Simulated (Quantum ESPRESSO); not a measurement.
# SiC(10-10), H on both faces: a series in the number of layers, part 8 of 11

What law, if any, do the results for SiC(10-10), H on both faces follow against the number of layers?

Quantum ESPRESSO 7.5; plane-wave DFT, PBE, GBRV ultrasoft pseudopotentials.

So far. Step 10 (Bands along a path, 2 layers): Along this path the valence top lies at Γ and the conduction bottom between Γ and X. Step 11 (Relaxing the ions, 3 layers): The relaxation lowers the energy by 3 meV an atom.

### 13. Self-consistent run, 3 layers: field 0.1 V/Å

m1.f1.in reads:

```
&control
  prefix = 'm1.f1'
  outdir = './out'
  pseudo_dir = './pseudo'
  calculation = 'scf'
  tprnfor = .true.
  tefield = .true.
  dipfield = .true.
/
&system
  ibrav = 0
  nat = 16
  ntyp = 3
  ecutwfc = 40
  ecutrho = 200
  occupations = 'smearing'
  smearing = 'fd'
  degauss = 0.002
  edir = 3
  emaxpos = 0.97
  eopreg = 0.04
  eamp = 0.00194469
  nbnd = 30
/
&electrons
  conv_thr = 1e-09
  mixing_beta = 0.4
  electron_maxstep = 120
  mixing_mode = 'plain'
  startingpot = 'file'
/
ATOMIC_SPECIES
  H   1.0080  h_pbe_v1.4.uspp.F.UPF
  Si  28.0850  si_pbe_v1.uspp.F.UPF
  C   12.0110  c_pbe_v1.2.uspp.F.UPF
CELL_PARAMETERS angstrom
  3.09138715100000 0.00000000000000 0.00000000000000
  0.00000000000000 5.07286053700000 0.00000000000000
  0.00000000000000 0.00000000000000 25.02241617578724
ATOMIC_POSITIONS crystal
  H   0.500000000000 0.411190069800 0.319039608900
  H   0.500000000000 0.943020816100 0.334798312400
  Si  0.500000000000 0.501297137400 0.376272994900
  C   0.500000000000 0.873193582500 0.376683853300
  Si  0.000000000000 0.000467319000 0.410848615100
  C   0.000000000000 0.374170130700 0.410916349700
  Si  0.000000000000 0.498822172000 0.482270402900
  C   0.000000000000 0.874730178800 0.482141211100
  Si  0.500000000000 -0.001177828000 0.517729597100
  C   0.500000000000 0.374730178800 0.517858788900
  Si  0.500000000000 0.500467319000 0.589151384900
  C   0.500000000000 0.874170130700 0.589083650300
  Si  0.000000000000 0.001297137400 0.623727005100
  C   0.000000000000 0.373193582500 0.623316146700
  H   0.000000000000 0.443020816100 0.665201687600
  H   0.000000000000 0.911190069800 0.680960391100
K_POINTS automatic
  8 4 1 0 0 0
```

Launch:

```sh
> cp -r out/m1.f0.save out/m1.f1.save
> OMP_NUM_THREADS=1 mpirun -n 4 pw.x -nk 2 -in m1.f1.in > m1.f1.out
```

Log:

```text
[banner, memory and clock lines left out]
Program PWSCF v.7.5 starts
[...]
number of electrons       =        52.00
     number of Kohn-Sham states=           30
     kinetic-energy cutoff     =      40.0000  Ry
     charge density cutoff     =     200.0000  Ry
[...]
number of k points=    18  Fermi-Dirac smearing, width (Ry)=  0.0020
[...]
Dense  grid:   126397 G-vectors     FFT dimensions: (  27,  45, 216)
[...]
The initial density is read from file :
[...]
negative rho (up, down):  1.597E-03 0.000E+00
[...]
Starting wfcs are   52 randomized atomic wfcs
[...]
negative rho (up, down):  1.597E-03 0.000E+00
[...]
estimated scf accuracy    <       0.00720002 Ry
[...]
negative rho (up, down):  1.598E-03 0.000E+00
[...]
estimated scf accuracy    <       0.01411059 Ry
[...]
negative rho (up, down):  1.597E-03 0.000E+00
[...]
estimated scf accuracy    <       0.00003907 Ry
[...]
negative rho (up, down):  1.597E-03 0.000E+00
[...]
estimated scf accuracy    <       0.00000638 Ry
[...]
negative rho (up, down):  1.597E-03 0.000E+00
[...]
estimated scf accuracy    <       0.00000030 Ry
[...]
negative rho (up, down):  1.596E-03 0.000E+00
[...]
estimated scf accuracy    <       0.00000009 Ry
[...]
negative rho (up, down):  1.596E-03 0.000E+00
[...]
estimated scf accuracy    <          1.0E-08 Ry
[...]
negative rho (up, down):  1.596E-03 0.000E+00
[...]
estimated scf accuracy    <       0.00000002 Ry
[...]
negative rho (up, down):  1.596E-03 0.000E+00
[...]
Computed dipole along edir(3) :
        Dipole                0.1342 Ry au,          0.3411 Debye
        Dipole field          0.0006 Ry au,
        E field amplitude [Ha a.u.]:  1.9447E-03
        Potential amp.        0.1187 Ry
        Total length         45.3941 bohr
[...]
the Fermi energy is     1.2879 ev
!    total energy              =    -131.37300829 Ry
     estimated scf accuracy    <          2.6E-10 Ry
     smearing contrib. (-TS)   =       0.00000000 Ry
     internal energy E=F+TS    =    -131.37300829 Ry
[...]
one-electron contribution =   -2029.64270379 Ry
     hartree contribution      =    1029.46544656 Ry
     xc contribution           =     -51.36234533 Ry
     ewald contribution        =     920.16703079 Ry
     electric field correction =      -0.00043652 Ry
     convergence has been achieved in   9 iterations
     negative rho (up, down):  1.596E-03 0.000E+00
[...]
Total force =     0.005578     Total SCF correction =     0.000032
[...]
```

Wall time 45 s (4 MPI ranks of Arm Neoverse V1, shared host); peak memory 0.79 GiB.

Numbers from this step:

```
free energy                          : -1787.4208 eV
Fermi energy                         : 1.288 eV
dipole along the normal              : 0.07102 e·Å
valence top, on the run's zero       : -0.1881 eV
conduction bottom, on the run's zero : 2.884 eV
gap by band count                    : 3.072 eV
```

### 14. Relaxing the ions, 6 layers

System of this step: SiC(10-10), H on both faces, 6 layers. The cell holds 28 atoms: 4 H, 12 Si and 12 C. Its edges and angles: a = 3.091 Å, b = 5.073 Å, c = 33.053 Å, α = 90.0°, β = 90.0°, γ = 90.0°. It derives from SiC. Vacuum lies along c.

m4.relax.in reads:

```
&control
  prefix = 'm4.relax'
  outdir = './out'
  pseudo_dir = './pseudo'
  nstep = 80
  forc_conv_thr = 0.0006
  calculation = 'relax'
/
&system
  ibrav = 0
  nat = 28
  ntyp = 3
  ecutwfc = 40
  ecutrho = 200
  occupations = 'smearing'
  smearing = 'fd'
  degauss = 0.002
/
&electrons
  conv_thr = 1e-08
  mixing_beta = 0.4
  electron_maxstep = 120
  mixing_mode = 'plain'
/
&ions
/
ATOMIC_SPECIES
  H   1.0080  h_pbe_v1.4.uspp.F.UPF
  Si  28.0850  si_pbe_v1.uspp.F.UPF
  C   12.0110  c_pbe_v1.2.uspp.F.UPF
CELL_PARAMETERS angstrom
  3.09138715100000 0.00000000000000 0.00000000000000
  0.00000000000000 5.07286053700000 0.00000000000000
  0.00000000000000 0.00000000000000 33.05303426828724
ATOMIC_POSITIONS crystal
  H   0.500000000000 0.402943906900 0.242112526765
  H   0.500000000000 0.948947499500 0.252093861652
  Si  0.500000000000 0.500000000000 0.284034133290
  C   0.500000000000 0.875000000000 0.284034133290
  Si  0.000000000000 0.000000000000 0.311029866618
  C   0.000000000000 0.375000000000 0.311029866618
  Si  0.000000000000 0.500000000000 0.365021333308
  C   0.000000000000 0.875000000000 0.365021333308
  Si  0.500000000000 0.000000000000 0.392017066637
  C   0.500000000000 0.375000000000 0.392017066637
  Si  0.500000000000 0.500000000000 0.446008533326
  C   0.500000000000 0.875000000000 0.446008533326
  Si  0.000000000000 0.000000000000 0.473004266655
  C   0.000000000000 0.375000000000 0.473004266655
  Si  0.000000000000 0.500000000000 0.526995733345
  C   0.000000000000 0.875000000000 0.526995733345
  Si  0.500000000000 0.000000000000 0.553991466674
  C   0.500000000000 0.375000000000 0.553991466674
  Si  0.500000000000 0.500000000000 0.607982933363
  C   0.500000000000 0.875000000000 0.607982933363
  Si  0.000000000000 0.000000000000 0.634978666692
  C   0.000000000000 0.375000000000 0.634978666692
  Si  0.000000000000 0.500000000000 0.688970133382
  C   0.000000000000 0.875000000000 0.688970133382
  Si  0.500000000000 0.000000000000 0.715965866710
  C   0.500000000000 0.375000000000 0.715965866710
  H   0.500000000000 0.448947499500 0.747906138348
  H   0.500000000000 0.902943906900 0.757887473235
K_POINTS automatic
  8 4 1 0 0 0
```

Launch:

```sh
> OMP_NUM_THREADS=1 mpirun -n 4 pw.x -nk 2 -in m4.relax.in > m4.relax.out
```

Log:

```text
[banner, memory and clock lines left out]
Program PWSCF v.7.5 starts
[...]
Message from routine setup:
[...]
number of electrons       =       100.00
     number of Kohn-Sham states=           60
     kinetic-energy cutoff     =      40.0000  Ry
     charge density cutoff     =     200.0000  Ry
[...]
number of k points=    15  Fermi-Dirac smearing, width (Ry)=  0.0020
[...]
Dense  grid:   166985 G-vectors     FFT dimensions: (  27,  48, 288)
[...]
negative rho (up, down):  1.519E-03 0.000E+00
     Starting wfcs are  100 randomized atomic wfcs
[...]
negative rho (up, down):  1.271E-03 0.000E+00
[...]
estimated scf accuracy    <       5.44862698 Ry
[...]
negative rho (up, down):  1.437E-03 0.000E+00
[...]
estimated scf accuracy    <       0.26857191 Ry
[...]
negative rho (up, down):  1.607E-03 0.000E+00
[...]
estimated scf accuracy    <       0.08335865 Ry
[...]
negative rho (up, down):  1.763E-03 0.000E+00
[...]
estimated scf accuracy    <       0.04818510 Ry
[...]
negative rho (up, down):  1.823E-03 0.000E+00
[...]
estimated scf accuracy    <       0.00744829 Ry
[...]
negative rho (up, down):  1.852E-03 0.000E+00
[...]
estimated scf accuracy    <       0.00104837 Ry
[...]
negative rho (up, down):  1.870E-03 0.000E+00
[...]
estimated scf accuracy    <       0.00010011 Ry
[...]
negative rho (up, down):  1.881E-03 0.000E+00
[...]
estimated scf accuracy    <       0.00001335 Ry
[...]
negative rho (up, down):  1.888E-03 0.000E+00
[...]
estimated scf accuracy    <       0.00000075 Ry
[...]
negative rho (up, down):  1.891E-03 0.000E+00
[...]
estimated scf accuracy    <       0.00000021 Ry
[...]
negative rho (up, down):  1.894E-03 0.000E+00
[...]
estimated scf accuracy    <       0.00000005 Ry
[...]
negative rho (up, down):  1.897E-03 0.000E+00
[...]
the Fermi energy is     3.9434 ev
!    total energy              =    -258.06972656 Ry
     estimated scf accuracy    <          2.4E-09 Ry
     smearing contrib. (-TS)   =      -0.00000000 Ry
     internal energy E=F+TS    =    -258.06972656 Ry
[...]
one-electron contribution =   -5654.24876853 Ry
     hartree contribution      =    2864.06848940 Ry
     xc contribution           =     -99.91124103 Ry
     ewald contribution        =    2632.02179361 Ry
     convergence has been achieved in  12 iterations
     negative rho (up, down):  1.897E-03 0.000E+00
[...]
Total force =     0.065140     Total SCF correction =     0.000076
[...]
negative rho (up, down):  1.903E-03 0.000E+00
[...]
negative rho (up, down):  1.893E-03 0.000E+00
[...]
estimated scf accuracy    <       0.00040786 Ry
[...]
negative rho (up, down):  1.889E-03 0.000E+00
[...]
estimated scf accuracy    <       0.00009231 Ry
[...]
negative rho (up, down):  1.886E-03 0.000E+00
[...]
estimated scf accuracy    <       0.00002796 Ry
[...]
negative rho (up, down):  1.886E-03 0.000E+00
[...]
estimated scf accuracy    <       0.00000599 Ry
[...]
negative rho (up, down):  1.885E-03 0.000E+00
[...]
estimated scf accuracy    <       0.00000180 Ry
[...]
negative rho (up, down):  1.885E-03 0.000E+00
[...]
estimated scf accuracy    <       0.00000016 Ry
[...]
negative rho (up, down):  1.885E-03 0.000E+00
[...]
estimated scf accuracy    <       0.00000003 Ry
[...]
negative rho (up, down):  1.885E-03 0.000E+00
[...]
the Fermi energy is     3.9173 ev
!    total energy              =    -258.07226134 Ry
     estimated scf accuracy    <          4.1E-09 Ry
     smearing contrib. (-TS)   =      -0.00000000 Ry
     internal energy E=F+TS    =    -258.07226134 Ry
[...]
one-electron contribution =   -5655.17250606 Ry
     hartree contribution      =    2864.39994609 Ry
     xc contribution           =     -99.91679765 Ry
     ewald contribution        =    2632.61709628 Ry
     convergence has been achieved in   8 iterations
     negative rho (up, down):  1.885E-03 0.000E+00
[...]
Total force =     0.022375     Total SCF correction =     0.000106
[...]
negative rho (up, down):  1.888E-03 0.000E+00
[...]
negative rho (up, down):  1.884E-03 0.000E+00
[...]
estimated scf accuracy    <       0.00013446 Ry
[...]
negative rho (up, down):  1.881E-03 0.000E+00
[...]
estimated scf accuracy    <       0.00005563 Ry
[...]
negative rho (up, down):  1.880E-03 0.000E+00
[...]
estimated scf accuracy    <       0.00001351 Ry
[...]
negative rho (up, down):  1.879E-03 0.000E+00
[...]
estimated scf accuracy    <       0.00000224 Ry
[...]
negative rho (up, down):  1.879E-03 0.000E+00
[...]
estimated scf accuracy    <       0.00000037 Ry
[...]
negative rho (up, down):  1.879E-03 0.000E+00
[...]
estimated scf accuracy    <       0.00000005 Ry
[...]
negative rho (up, down):  1.879E-03 0.000E+00
[...]
estimated scf accuracy    <          7.0E-09 Ry
[...]
negative rho (up, down):  1.879E-03 0.000E+00
[...]
estimated scf accuracy    <          1.5E-09 Ry
[...]
negative rho (up, down):  1.879E-03 0.000E+00
[...]
the Fermi energy is     3.9225 ev
!    total energy              =    -258.07276447 Ry
     estimated scf accuracy    <          2.8E-10 Ry
     smearing contrib. (-TS)   =      -0.00000000 Ry
     internal energy E=F+TS    =    -258.07276447 Ry
[...]
one-electron contribution =   -5655.64667358 Ry
     hartree contribution      =    2864.64799610 Ry
     xc contribution           =     -99.92107623 Ry
     ewald contribution        =    2632.84698924 Ry
     convergence has been achieved in   9 iterations
     negative rho (up, down):  1.879E-03 0.000E+00
[...]
Total force =     0.014490     Total SCF correction =     0.000024
[...]
negative rho (up, down):  1.884E-03 0.000E+00
[...]
negative rho (up, down):  1.879E-03 0.000E+00
[...]
estimated scf accuracy    <       0.00013196 Ry
[...]
negative rho (up, down):  1.877E-03 0.000E+00
[...]
estimated scf accuracy    <       0.00001587 Ry
[...]
negative rho (up, down):  1.876E-03 0.000E+00
[...]
estimated scf accuracy    <       0.00000482 Ry
[...]
negative rho (up, down):  1.875E-03 0.000E+00
[...]
estimated scf accuracy    <       0.00000172 Ry
[...]
negative rho (up, down):  1.874E-03 0.000E+00
[...]
estimated scf accuracy    <       0.00000040 Ry
[...]
negative rho (up, down):  1.874E-03 0.000E+00
[...]
estimated scf accuracy    <       0.00000005 Ry
[...]
negative rho (up, down):  1.874E-03 0.000E+00
[...]
estimated scf accuracy    <          7.2E-09 Ry
[...]
negative rho (up, down):  1.874E-03 0.000E+00
[...]
estimated scf accuracy    <          1.1E-09 Ry
[...]
negative rho (up, down):  1.874E-03 0.000E+00
[...]
the Fermi energy is     3.9259 ev
!    total energy              =    -258.07307377 Ry
     estimated scf accuracy    <          1.8E-10 Ry
     smearing contrib. (-TS)   =      -0.00000000 Ry
     internal energy E=F+TS    =    -258.07307377 Ry
[...]
one-electron contribution =   -5655.76326516 Ry
     hartree contribution      =    2864.71557528 Ry
     xc contribution           =     -99.92979429 Ry
     ewald contribution        =    2632.90441039 Ry
     convergence has been achieved in   9 iterations
     negative rho (up, down):  1.874E-03 0.000E+00
[...]
Total force =     0.011906     Total SCF correction =     0.000023
[...]
negative rho (up, down):  1.879E-03 0.000E+00
[...]
negative rho (up, down):  1.876E-03 0.000E+00
[...]
estimated scf accuracy    <       0.00010691 Ry
[...]
negative rho (up, down):  1.874E-03 0.000E+00
[...]
estimated scf accuracy    <       0.00001291 Ry
[...]
negative rho (up, down):  1.873E-03 0.000E+00
[...]
estimated scf accuracy    <       0.00000349 Ry
[...]
negative rho (up, down):  1.873E-03 0.000E+00
[...]
estimated scf accuracy    <       0.00000139 Ry
[...]
negative rho (up, down):  1.872E-03 0.000E+00
[...]
estimated scf accuracy    <       0.00000028 Ry
[...]
negative rho (up, down):  1.872E-03 0.000E+00
[...]
estimated scf accuracy    <       0.00000004 Ry
[...]
negative rho (up, down):  1.872E-03 0.000E+00
[...]
estimated scf accuracy    <          5.0E-09 Ry
[...]
negative rho (up, down):  1.872E-03 0.000E+00
[...]
estimated scf accuracy    <          7.0E-10 Ry
[...]
negative rho (up, down):  1.872E-03 0.000E+00
[...]
the Fermi energy is     3.9291 ev
!    total energy              =    -258.07326306 Ry
     estimated scf accuracy    <          1.1E-10 Ry
     smearing contrib. (-TS)   =      -0.00000000 Ry
     internal energy E=F+TS    =    -258.07326306 Ry
[...]
one-electron contribution =   -5656.20650201 Ry
     hartree contribution      =    2864.95263027 Ry
     xc contribution           =     -99.93691808 Ry
     ewald contribution        =    2633.11752677 Ry
     convergence has been achieved in   9 iterations
     negative rho (up, down):  1.872E-03 0.000E+00
[...]
Total force =     0.009297     Total SCF correction =     0.000020
[...]
the Fermi energy is     3.9255 ev
!    total energy              =    -258.07355180 Ry
     estimated scf accuracy    <          5.8E-11 Ry
     smearing contrib. (-TS)   =      -0.00000000 Ry
     internal energy E=F+TS    =    -258.07355180 Ry
[...]
one-electron contribution =   -5659.52594977 Ry
     hartree contribution      =    2866.61111707 Ry
     xc contribution           =     -99.95201214 Ry
     ewald contribution        =    2634.79329304 Ry
     convergence has been achieved in   9 iterations
     negative rho (up, down):  1.874E-03 0.000E+00
[...]
Total force =     0.006345     Total SCF correction =     0.000012
[...]
negative rho (up, down):  1.873E-03 0.000E+00
[...]
negative rho (up, down):  1.874E-03 0.000E+00
[...]
estimated scf accuracy    <       0.00003471 Ry
[...]
negative rho (up, down):  1.874E-03 0.000E+00
[...]
estimated scf accuracy    <       0.00000691 Ry
[...]
negative rho (up, down):  1.874E-03 0.000E+00
[...]
estimated scf accuracy    <       0.00000211 Ry
[...]
negative rho (up, down):  1.874E-03 0.000E+00
[...]
estimated scf accuracy    <       0.00000052 Ry
[...]
negative rho (up, down):  1.874E-03 0.000E+00
[...]
estimated scf accuracy    <       0.00000009 Ry
[...]
negative rho (up, down):  1.874E-03 0.000E+00
[...]
estimated scf accuracy    <       0.00000001 Ry
[...]
negative rho (up, down):  1.874E-03 0.000E+00
[...]
estimated scf accuracy    <          1.4E-09 Ry
[...]
negative rho (up, down):  1.874E-03 0.000E+00
[...]
estimated scf accuracy    <          1.8E-10 Ry
[...]
negative rho (up, down):  1.874E-03 0.000E+00
[...]
```

Wall time 22 min (4 MPI ranks); peak memory 1.3 GiB.

Relaxation path:

```
step  energy less that of the first step (eV)  largest force (eV/Å)
   1                                   0.0000                0.8120
   2                                  -0.0345                0.2197
   3                                  -0.0413                0.1640
   4                                  -0.0455                0.1066
   5                                  -0.0481                0.1013
   6                                  -0.0497                0.0737
   7                                  -0.0509                0.0696
   8                                  -0.0520                0.0533
   9                                  -0.0528                0.0421
  10                                  -0.0533                0.0407
  11                                  -0.0537                0.0303
  12                                  -0.0540                0.0222
  13                                  -0.0541                0.0155
```

The atoms that moved most (Å):

```
atom     dx      dy      dz  length
  H1  0.000   0.048  -0.028   0.056
 H28  0.000   0.048   0.028   0.056
  H2  0.000  -0.027   0.041   0.049
 H27  0.000  -0.027  -0.041   0.049
 C26  0.000  -0.008  -0.032   0.033
  C4  0.000  -0.008   0.032   0.033
Si25  0.000   0.008  -0.021   0.022
 Si3  0.000   0.008   0.021   0.022
```

The relaxation lowers the energy by 2 meV an atom.

Read from the output:

```
free energy  : -3511.2716 eV
Fermi energy : 3.921 eV
```

[end of part 8 of 11]

[Logs are printed without paths, hosts, clocks, repeated set-up lines and the standing remarks that a program may print on its own settings, such as how far it seeks lower states.]

[Hosts, paths, dates, database ids (printed as entryN), source tags and the programs' standing remarks are cut or masked in the printed files.]

[Maps of the electrostatic potential energy from the unnamed code leave out the sawtooth potential of an applied field or a dipole correction, so their vacuum need not be flat; planar profiles and work functions include it.]
